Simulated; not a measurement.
# 1T-MnBrI monolayer in a perpendicular field

What dipole does a perpendicular field induce in the 1T-MnBrI monolayer, and does the gap follow? A positive field points along +c.

Calculated with an electronic-structure code; plane-wave DFT, PBE-D3(BJ), built-in PAW (set soft_1); PAW set soft_1.

## (1) Starting point

The cell holds 3 atoms: 1 I, 1 Mn and 1 Br. Cell: a = 3.666 Å, b = 3.666 Å, c = 37.230 Å, α = 90.0°, β = 90.0°, γ = 120.0°. Vacuum lies along c.

## (2) Relaxing the slab

The starting cell is a guess, so the in-plane lattice and the atoms are relaxed first, with the slab cut off from its images along the normal.

input.yaml reads:

```yaml
crystal:
  lattice:
    - [3.666403, 0.0, 0.0]
    - [-1.8332015, 3.1751981385, 0.0]
    - [0.0, 0.0, 37.2295020318]
  atoms:
    - { symbol: I, position: [0.6666666667, 0.3333333333, 0.4579701331] }
    - { symbol: Mn, position: [0.0, 0.0, 0.5042978787], spin: 4.0 }
    - { symbol: Br, position: [0.3333333333, 0.6666666667, 0.5420298669] }
  periodic: [true, true, false]
magnetization:
  spin_polarized: true
kpoints:
  mp_grid: { grid: [12, 12, 1] }
hamiltonian:
  xc: pbe
  dispersion: d3bj
  pseudopotentials: { kind: paw, paw: { folder: soft_1 } }
scf:
  occupations: { method: fermi_dirac, width: 0.05 }
  convergence: { dr2_threshold: 1.0e-09 }
relax:
  f_tol: 0.004
  max_steps: 90
  cell: {}
output:
  write_potential: true
  write_density: true
  volumetric_format: npy
```

Launch:

```bash
$ dft run input.yaml --threads 4 --pin off --max-ram 6144MiB --backend cpu --events-out ev --progress --plain --runs-dir out
```

Numbers of over 12 decimals in the logs are rounded to 6 here.

What it wrote:

```text
Warning: relax.cell: scf.convergence.dr2_threshold = 1e-9 eV is looser than the 1.74030250518e-10 eV advised for a relaxation that steers and ends on the stress (1e-10 eV for each atom of the cell: 3, times the square of relax.cell.stress_2d_tol = 0.05 N/m over 13.1 Å (the atoms' height at the walk's start and 5 Å past either face), 3.808e-2 GPa, over a crystal's default 0.05). What an SCF threshold leaves in a stress goes as its square root, and in the free energy as the threshold itself, and one threshold admits the most on a small cell: [figures from the program's tests cut] Set scf.convergence.dr2_threshold to 1.74030250518e-10 eV or tighter. [rest of the remark cut]
Engine: dft, x86_64-unknown-linux-gnu
Pseudopotentials: kind: paw
Pseudopotential: I, paw, valence charge 17, recommended cutoff 420 eV (normal), soft_1/I.paw
Pseudopotential: Mn, paw, valence charge 15, recommended cutoff 420 eV (normal), soft_1/Mn.paw
Pseudopotential: Br, paw, valence charge 7, recommended cutoff 420 eV (normal), soft_1/Br.paw
Functional definition: PBE
  parameter kappa = 0.804
  parameter beta = 0.066725
  exchange = pbe_x(kappa = kappa, mu = beta*pi^2/3)
  correlation = pbe_c(beta = beta)
Crystal: 3 atoms, lattice volume = 433.409 Å³
Basis set: ecut = 420 eV, 8417 PW (Γ), exchange–correlation on 50×50×500 points (8 copies of the dense FFT grid, shifted against one another)
Bands: 26, of which v1, the nominal top of the filled ones, is band 20 counted from 1 (19 counted from 0)
Symmetry: 6 space group operations
Space group: P3m1 (ITA 156), of the structure as read, at distance tolerance 7.6e-5 Å
Magnetic group: BNS 156.49 (UNI 1279), of the structure as read, at distance tolerance 7.6e-5 Å
k-points: 19 of 144 (time reversal used)
Non-local potential: I, projectors of the file, l = 0: 2, l = 1: 2, l = 2: 2, l = 3: 1
Non-local potential: Mn, projectors of the file, l = 0: 3, l = 1: 2, l = 2: 3, l = 3: 1
Non-local potential: Br, projectors of the file, l = 0: 2, l = 1: 2, l = 2: 2
PAW form: soft (Blöchl's): semilocal exchange-correlation on the pseudo side does not see the compensation charge
PAW one-centre angular grid: I, 590 points (default); XC on 64 Gauss nodes
PAW one-centre angular grid: Mn, 590 points (default); XC on 64 Gauss nodes
PAW one-centre angular grid: Br, 110 points (default); XC on 64 Gauss nodes
Initial density: superposition of atomic densities (neutral atoms: chi_scale 0, normalization atom)
Starting moments: Σ|m| = 4 μB on 1 of 3 sites
Initial wavefunctions: pseudopotential atomic-orbital guess
Functional: x = pbe(κ = 0.804, μ = 0.219515), c = pbe(β = 0.066725)
iter 1 solved again at ethr=2.05e-3 eV; its pass at ethr=3.10e-3 eV (dr2=7.98e-1 eV) is discarded
SCF iter   1: F=—  HF=-14196.083731 eV  |F-HF|=—  |Δ(HF+E_count)|=         —  Δρ=1.73e-2 (↑1.73e-2 ↓6.83e-3)  dr2=8.21e-1  dr2_m=4.98e-1  M=4.773 μB ∫|m|=4.774 μB  β_m=0.30  ethr=2.05e-3  ⟨swp⟩=1.0  Hψ=9980  notcnv=0
Mixer restart at iter 1: flushing history
preconditioner: auto → LDOS  [metal: Δε(μ)=0.032 eV  Ē_g=9.319 eV  σ=0.050 eV  W_gap=0.16  n_scr=20 (ndim 8)  ℏωp=8.2 eV  f_vac=0.804  D(μ)=1.70/eV (n_scr^D=8)]
spin=Collinear: LDOS preconditioning applied to the charge; magnetization (m = ρ↑ − ρ↓) channel mixes plain (no charge-response kernel on spin).
SCF iter   2: F=—  HF=-14196.448443 eV  |F-HF|=—  |Δ(HF+E_count)|=   3.65e-1  Δρ=1.18e-2 (↑1.18e-2 ↓5.87e-3)  dr2=2.43e-1  dr2_m=2.79e-1  M=4.865 μB ∫|m|=4.866 μB  β_m=0.60  ethr=2.05e-3  ⟨swp⟩=4.1  Hψ=1909  notcnv=0  defer=7
SCF iter   3: F=—  HF=-14196.989702 eV  |F-HF|=—  |Δ(HF+E_count)|=         —  Δρ=1.85e-3 (↑1.19e-3 ↓1.85e-3)  dr2=2.26e-2  dr2_m=1.54e-3  M=4.977 μB ∫|m|=4.979 μB  β_m=0.60  ethr=6.24e-4  ⟨swp⟩=4.4  Hψ=2674  notcnv=0  defer=20
SCF iter   4: F=—  HF=-14196.984460 eV  |F-HF|=—  |Δ(HF+E_count)|=   5.24e-3  Δρ=1.47e-3 (↑1.47e-3 ↓5.28e-4)  dr2=1.01e-2  dr2_m=2.92e-3  M=4.980 μB ∫|m|=4.982 μB  β_m=0.55  ethr=5.79e-5  ⟨swp⟩=3.4  Hψ=2606  notcnv=0  defer=33
SCF iter   5: F=—  HF=-14196.985757 eV  |F-HF|=—  |Δ(HF+E_count)|=   1.30e-3  Δρ=6.16e-4 (↑6.16e-4 ↓3.01e-4)  dr2=3.79e-3  dr2_m=3.82e-4  M=4.978 μB ∫|m|=4.979 μB  β_m=0.53  ethr=2.59e-5  ⟨swp⟩=3.6  Hψ=2204  notcnv=0  defer=33
SCF iter   6: F=—  HF=-14196.986214 eV  |F-HF|=—  |Δ(HF+E_count)|=   4.57e-4  Δρ=1.22e-4 (↑8.46e-5 ↓1.22e-4)  dr2=7.99e-5  dr2_m=3.26e-5  M=4.981 μB ∫|m|=4.982 μB  β_m=0.63  ethr=9.71e-6  ⟨swp⟩=2.6  Hψ=1971  notcnv=0  defer=33
SCF iter   7: F=—  HF=-14196.986286 eV  |F-HF|=—  |Δ(HF+E_count)|=   7.26e-5  Δρ=4.90e-5 (↑4.30e-5 ↓4.90e-5)  dr2=1.98e-5  dr2_m=5.34e-6  M=4.982 μB ∫|m|=4.983 μB  β_m=0.65  ethr=2.05e-7  ⟨swp⟩=3.4  Hψ=2141  notcnv=0  defer=34
SCF iter   8: F=—  HF=-14196.986306 eV  |F-HF|=—  |Δ(HF+E_count)|=   1.94e-5  Δρ=2.93e-5 (↑2.93e-5 ↓1.36e-5)  dr2=5.07e-6  dr2_m=1.26e-6  M=4.982 μB ∫|m|=4.983 μB  β_m=0.67  ethr=5.08e-8  ⟨swp⟩=3.2  Hψ=1970  notcnv=0  defer=34
SCF iter   9: F=—  HF=-14196.986306 eV  |F-HF|=—  |Δ(HF+E_count)|=   3.11e-7  Δρ=4.95e-6 (↑4.95e-6 ↓3.94e-6)  dr2=4.74e-7  dr2_m=5.65e-8  M=4.982 μB ∫|m|=4.983 μB  β_m=0.60  ethr=1.30e-8  ⟨swp⟩=3.1  Hψ=1948  notcnv=0  defer=34
SCF iter  10: F=—  HF=-14196.986306 eV  |F-HF|=—  |Δ(HF+E_count)|=   4.50e-8  Δρ=1.99e-6 (↑1.99e-6 ↓1.88e-6)  dr2=4.97e-9  dr2_m=1.24e-8  M=4.982 μB ∫|m|=4.983 μB  β_m=0.79  ethr=1.21e-9  ⟨swp⟩=3.0  Hψ=1697  notcnv=0  defer=34
SCF iter  11: F=—  HF=-14196.986306 eV  |F-HF|=—  |Δ(HF+E_count)|=   6.72e-8  Δρ=5.59e-7 (↑5.59e-7 ↓4.95e-7)  dr2=2.66e-9  dr2_m=4.94e-10  M=4.982 μB ∫|m|=4.983 μB  β_m=0.71  ethr=1.27e-11  ⟨swp⟩=4.2  Hψ=2522  notcnv=0  defer=34
SCF iter  12: F=-14196.986306 eV  HF=-14196.986306 eV  |F-HF|=7.28e-11  |Δ(HF+E_count)|=   1.01e-8  Δρ=1.73e-7 (↑1.73e-7 ↓1.28e-7)  dr2=3.18e-10  dr2_m=4.49e-11  M=4.982 μB ∫|m|=4.983 μB  ethr=2.56e-12  ⟨swp⟩=9.4  Hψ=7299  notcnv=0
WARN: dispersion: an atom stands within reach of a switch of its C6 between two reference coordination numbers of its element: through that C6 alone, e_disp changes by 0.025 eV or more while the distances to its neighbours run over a stretch of 0.05 Å that contains this geometry (sites counted from 0 in the run's list of atoms or, in a supercell that it derives, in that cell's: here a list of 3) — site 1 (Mn): coordination number 5.805 (about 5.64 to 5.97 with every neighbour 0.05 Å farther or nearer), switch near 5.763 between the references 9.885 (weight 0.94) and 1.641 (weight 0.06), e_disp changing by some 0.15 eV. [rest of the remark cut]
SCF 1 converged in 12 iterations: F = -14196.986306 eV  dr2 = 3.18e-10
[...]
relax step   9: F+E_penalty+E_count = -14197.54213392 eV  Δ(F+E_penalty+E_count) = -3.017e-5 eV  max|allowed force component| = 2.992e-4 eV/Å  Δτ_max = 0.0021 Å  P = +0.013 N/m  Ω = 506.017 Å³  energy of the carried Pulay correction = -4.485e-5 eV  fix = [c, alpha, beta]  reactions: c +0.000 N/m  (7 SCF iters, accepted)
iter 1 solved again at ethr=4.11e-6 eV; its pass at ethr=3.10e-3 eV (dr2=1.60e-3 eV) is discarded
SCF iter   1: F=—  HF=-14197.541522 eV  |F-HF|=—  |Δ(HF+E_count)|=         —  Δρ=1.14e-5 (↑1.14e-5 ↓1.11e-5)  dr2=7.22e-8  dr2_m=2.94e-9  M=5.000 μB ∫|m|=5.001 μB  β_m=0.65  ethr=4.11e-6  ⟨swp⟩=4.5  Hψ=11156  notcnv=0
eigensolver tolerance schedule: the retry pair's looser diagonalisation over-reported the residual by 22206.03 of it (diagonalisation noise at an unbounded share of the residual, at the tolerance the schedule requests for it); recorded, not acted on — ethr = c·dr2/N_el stays at c = 1.0e-1
preconditioner: auto → Resta (q_TF=auto, 1.780 Å⁻¹)  ε∞=1.7  [insulator: Δε(μ)=1.085 eV  Ē_g=8.951 eV  σ=0.050 eV  W_gap=1.00  n_scr=20 (ndim 8)  ℏωp=7.6 eV  f_vac=0.807  D(μ)=0.00/eV (n_scr^D=0)  ε∞_Penn≈1.7  vacuum switching on, ρ_ref=5.8e-3 e/Å³]
spin=Collinear: Resta preconditioning applied to the charge; magnetization (m = ρ↑ − ρ↓) channel mixes plain (no charge-response kernel on spin).
SCF iter   2: F=—  HF=-14197.542018 eV  |F-HF|=—  |Δ(HF+E_count)|=   4.97e-4  Δρ=4.34e-6 (↑4.34e-6 ↓4.14e-6)  dr2=2.63e-8  dr2_m=8.62e-10  M=5.000 μB ∫|m|=5.001 μB  β_m=0.46  ethr=1.85e-10  ⟨swp⟩=6.1  Hψ=3754  notcnv=0
SCF iter   3: F=—  HF=-14197.542076 eV  |F-HF|=—  |Δ(HF+E_count)|=   5.80e-5  Δρ=2.94e-6 (↑2.94e-6 ↓2.87e-6)  dr2=6.12e-9  dr2_m=2.67e-10  M=5.000 μB ∫|m|=5.001 μB  β_m=0.65  ethr=6.75e-11  ⟨swp⟩=3.2  Hψ=2039  notcnv=0
SCF iter   4: F=—  HF=-14197.542165 eV  |F-HF|=—  |Δ(HF+E_count)|=   8.93e-5  Δρ=6.22e-7 (↑6.22e-7 ↓6.17e-7)  dr2=2.08e-9  dr2_m=1.40e-11  M=5.000 μB ∫|m|=5.001 μB  β_m=0.64  ethr=1.57e-11  ⟨swp⟩=3.7  Hψ=1868  notcnv=0
iter 5 met the thresholds in force, and the SCF goes on: an eigenvalue changes by 15.84 meV, over its tolerance of 0.06 meV (output.eigenvalues, Limitations)
SCF iter   5: F=-14197.542177 eV  HF=-14197.542177 eV  |F-HF|=4.19e-7  |Δ(HF+E_count)|=   1.16e-5  Δρ=1.11e-7 (↑8.21e-8 ↓1.11e-7)  dr2=4.51e-10  dr2_m=8.19e-12  M=5.000 μB ∫|m|=5.001 μB  β_m=0.58  ethr=2.56e-12  ⟨swp⟩=21.9  Hψ=8622  notcnv=0
iter 6 met the thresholds in force, and the SCF goes on: an eigenvalue changes by 4.36 meV, over its tolerance of 0.05 meV (output.eigenvalues, Limitations)
SCF iter   6: F=-14197.542177 eV  HF=-14197.542177 eV  |F-HF|=6.77e-8  |Δ(HF+E_count)|=   3.52e-7  Δρ=6.81e-8 (↑6.81e-8 ↓3.43e-8)  dr2=1.59e-11  dr2_m=6.17e-12  M=5.000 μB ∫|m|=5.001 μB  β_m=1.00  ethr=1.16e-12  ⟨swp⟩=10.0  Hψ=5840  notcnv=0
Mixer restart at iter 6: flushing history
iter 7 met the thresholds in force, and the SCF goes on: an eigenvalue changes by 0.06 meV, over its tolerance of 0.05 meV (output.eigenvalues, Limitations)
SCF iter   7: F=-14197.542177 eV  HF=-14197.542177 eV  |F-HF|=1.31e-10  |Δ(HF+E_count)|=   6.78e-8  Δρ=5.99e-8 (↑5.99e-8 ↓5.90e-8)  dr2=7.28e-11  dr2_m=5.65e-13  M=5.000 μB ∫|m|=5.001 μB  β_m=1.00  ethr=1.00e-12  ⟨swp⟩=9.2  Hψ=5690  notcnv=0  κ⁻¹=1.0e0(r=1)
SCF iter   8: F=-14197.542177 eV  HF=-14197.542177 eV  |F-HF|=1.60e-10  |Δ(HF+E_count)|=  2.73e-11  Δρ=2.37e-8 (↑2.37e-8 ↓5.67e-9)  dr2=7.37e-12  dr2_m=6.52e-13  M=5.000 μB ∫|m|=5.001 μB  ethr=1.00e-12  ⟨swp⟩=6.6  Hψ=5148  notcnv=0
SCF 10 converged in 8 iterations: F = -14197.542177 eV  dr2 = 7.37e-12
relax step  10: F+E_penalty+E_count = -14197.54217746 eV  Δ(F+E_penalty+E_count) = -4.354e-5 eV  max|allowed force component| = 3.175e-4 eV/Å  Δτ_max = 0.0000 Å  P = +0.013 N/m  Ω = 506.017 Å³  fix = [c, alpha, beta]  reactions: c +0.000 N/m  stress off target by 1.32e-2 N/m on what of the cell is left free  SCF on the basis re-selected at this cell (its energy is not comparable with the rows above)  (8 SCF iters)
basis re-selected at this cell: Δ(F+E_penalty+E_count) = -4.354e-5 eV, ΔP = -0.000 N/m vs the last step (what re-selecting the basis moved, of the pressure what is left beyond the Pulay correction that the steps carried, after the strain that the cell walked since its last selection, with what the two solves' SCF thresholds leave and, on support functions, any second-order correction that the steps lacked; it is no m [...]
WARN: The output density's exchange-correlation potential varies sharply where the density is thin. Do not read a vacuum level from v_tot or v_xc, or from such a field of the output density. On a cell that repeats whose density bears no net charge and no dipole along the vacuum's axis use v_es (v_loc + v_h of the components); under efield.dipole_correction with no amplitude use v_es + v_field, which holds any externa [...]
SCF converged after 8 iterations
an eigenvalue changed by more than its tolerance at an iteration that met the thresholds in force, so the SCF went on 3 times, its first undamped step at iteration 6: the last check found none over its tolerance
Magnetization: 5.0000 μB (22.0000 up, 17.0000 down)
Absolute magnetization: 5.0011 μB (∫|ρ↑−ρ↓|, with the PAW one-centre terms)
Spin contamination: 0.0089 ħ² per cell (⟨S²⟩ above its minimum at these occupations)
Per-site moments (μB) at R_I (Å): [(0.118136, 1.182604), (4.393003, 1.117329), (0.101188, 1.117329)]
Free energy (F): -14197.542177 eV
Harris-Foulkes:  -14197.542177 eV  (|F-HF|=1.60e-10)
Internal energy: -14197.542176 eV  (E = F + TS)
E sigma→0 (E₀):  -14197.542177 eV
Entropy (-TS):   -0.000001 eV (-0.000 meV/atom)
Fermi energy:    -4.888449 eV
--- Per-component energies (eV) ---
  E_band       = -1204.336924
  E_kinetic    = 602.826652
  E_local      = -84110.030744  (includes V_loc(G=0)·N_el)
  E_nonlocal   = 636.618636
  E_hartree    = 41357.420795
  E_xc         = -410.532467
  E_vxc        = -354.795712  (∫ρ·V_xc dr)
  E_paw        = -8431.570346  (= ΣΔE_a)
  E_vpaw       = -693.794732  (= ΣTr[D̂ρ^β])
  E_aug_tail   = -0.002383  (compensation charges beyond the density's cutoff)
  E_ewald      = 36158.440587
  E_disp       = -0.712905  (pairwise vdW)
  E_smearing   = -0.000001  (= −TS)
  E_closure    = 0.000000  (closes the sum)
  Σ components = -14197.542177   (vs F -14197.542177, Δ=0.00e0)
--- Forces (eV/Å), atoms counted from 1 ---
  atom   1  I     -0.00000000    -0.00000000     0.00031747
  atom   2  Mn    -0.00000000    -0.00000000    -0.00006618
  atom   3  Br     0.00000000     0.00000000    -0.00025138
  max |Σ_I F_I| component: 9.77e-8 eV/Å
--- 2D stress c σ (N/m, compression-positive) ---
        0.013187      -0.000000       0.000000
        0.000000       0.013187       0.000000
        0.000000       0.000000       0.000000
  P = ½ c Tr σ = 0.0132 N/m
--- Band table (eV; the first three rows and the last of 38) ---
  k-point 0 ↑: bands = [... 16 lower, -7.8006, -7.4656, -6.8956, -6.8956, -5.4119, -5.4119, -2.5826, -1.0760, ... 2 higher]
  k-point 1 ↑: bands = [... 16 lower, -7.8335, -7.4644, -6.9904, -6.9155, -5.6828, -5.4591, -2.3333, -0.7731, ... 2 higher]
  k-point 2 ↑: bands = [... 16 lower, -7.9258, -7.4526, -7.1059, -6.9953, -6.1769, -5.5620, -1.7911, -0.5234, ... 2 higher]
  k-point 18 ↓: bands = [... 16 lower, -7.6482, -3.7750, -3.6749, -3.5634, -3.2541, -2.9477, -0.4827, 0.7632, ... 2 higher]
  the weakly bound empty levels are not read free of the cell's end (no_gap_told)
--- Relaxed structure (8 steps of the walk, 8 accepted, 2 SCFs on fresh bases) ---
  F+E_penalty+E_count = -14197.54217746 eV   max|allowed force component| = 3.175e-4 eV/Å   (the final SCF, on the basis selected at the relaxed cell)
  cell:  # Å, volume = 506.0166 Å³
    - [3.961626, 0, 0]
    - [-1.980813, 3.430868, 0]
    - [0, 0, 37.2295020318]
  atoms:
    - { symbol: I, position: [0.666667, 0.333333, 0.457489] }
    - { symbol: Mn, position: [4.955742603919249e-19, 0, 0.503917] }
    - { symbol: Br, position: [0.333333, 0.666667, 0.542892] }
```

Run time: 1.8 min. Hardware: 4 threads of Intel Xeon Platinum 8375C at 2.90GHz (Ice Lake), shared host; peak memory 1.1 GiB; 7.1 min of CPU time.

Relaxation path:

```
step  energy less that of the first step (eV)  largest force component (eV/Å)  volume (Å³)
   1                                   0.0000                          1.6546       433.41
   2                                  -0.3843                          0.6629       452.65
   3                                  -0.5309                          0.2419       484.68
   4                                  -0.5483                          0.1100       499.60
   5                                  -0.5502                          0.0526       504.14
   6                                  -0.5505                          0.0042       504.81
   7                                  -0.5505                          0.0002       504.87
  8*                                  -0.5558                          0.0022       504.87
   9                                  -0.5558                          0.0003       506.02
 10*                                  -0.5559                          0.0003       506.02
```

Relaxation steps marked * repeat the geometry before them on a plane-wave basis chosen anew for their cell, so energy and pressure can jump there.

The run keeps the 6 symmetry operations that it works with, so distortions that break them were not tested.

| cell as run | before | after | change |
| --- | --- | --- | --- |
| a (Å) | 3.666 | 3.962 | +8.1 % |
| b (Å) | 3.666 | 3.962 | +8.1 % |

The atoms that moved most (Å, along periodic axes as changes of fractional coordinates times the final cell, across vacuum about the mean position):

```
atom     dx     dy      dz  length
 Br3  0.000  0.000   0.032   0.032
  I1  0.000  0.000  -0.018   0.018
 Mn2  0.000  0.000  -0.014   0.014
```

Final coordinates:

```cif
data_structure
_symmetry_space_group_name_H-M 'P 1'
_symmetry_Int_Tables_number 1
_cell_length_a 3.9616
_cell_length_b 3.9616
_cell_length_c 37.2295
_cell_angle_alpha 90.000
_cell_angle_beta 90.000
_cell_angle_gamma 120.000
_cell_volume 506.02
loop_
_atom_site_label
_atom_site_type_symbol
_atom_site_fract_x
_atom_site_fract_y
_atom_site_fract_z
_atom_site_occupancy
I1 I 0.66667 0.33333 0.45749 1
Mn2 Mn 0.00000 0.00000 0.50392 1
Br3 Br 0.33333 0.66667 0.54289 1
```

Numbers from this step:

| Item | Value |
| --- | --- |
| total moment | 5.000 μB |
| site moments | 0.1181, 4.393, 0.1012 μB |

Site moment by atom:

```csv
atom,site moment (μB)
I1,0.12
Mn2,4.39
Br3,0.10
```

The lattice constant a goes from 3.666 to 3.962 Å.

[end of part 1 of 2]

[Logs are printed without paths, hosts, clocks, repeated set-up lines and the standing remarks that a program may print on its own settings, such as how far it seeks lower states.]

[Hosts, paths, dates, database ids (printed as entryN), source tags and the programs' standing remarks are cut or masked in the printed files.]

[Maps of the electrostatic potential energy from the program leave out the sawtooth potential of an applied field or a dipole correction, so their vacuum need not be flat; planar profiles and work functions include it.]
